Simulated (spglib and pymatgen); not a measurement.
CsK$_{2}$PdF$_{5}$ structure problem

A powder of CsK2PdF5 is tetragonal.

Simulated powder pattern, Cu Kα1, λ = 1.54056 Å (kinematic, ideal powder, no thermal factors, no anomalous dispersion; the 18 strongest lines at most, above 1 %, up to 2θ = 90°):

```tsv
2θ (°)	I/Imax (%)
14.26	37
24.36	43
28.34	100
28.75	24
30.92	10
34.72	34
37.71	24
38.03	30
40.06	14
45.68	30
50.69	20
52.19	14
56.30	15
58.40	15
58.63	15
64.44	18
85.48	8.4
86.46	8.5
```

Task: What lattice and cell parameters give these lines?

Result: Centring P, a = 7.3013 Å, b = 7.3013 Å, c = 6.2050 Å, α = 90.00°, β = 90.00°, γ = 90.00°. Lines: 14.26° (001), 24.36° (200), 28.34° (201), 28.75° (002), 30.92° (211), 34.72° (220), 37.71° (221), 38.03° (202), 40.06° (212), 45.68° (222), 50.69° (203), 52.19° (401), 56.30° (420), 58.40° (421), 58.63° (402), 64.44° (422), 85.48° (621), 86.46° (424). The structure behind the pattern has space group P4/mbm (No. 127); the lines alone need not fix it.

The structure is the DFT-relaxed one (GGA, GGA+U or r2SCAN) of Materials Project entry mp-8959. By spglib and pymatgen, symprec 0.01 Å.
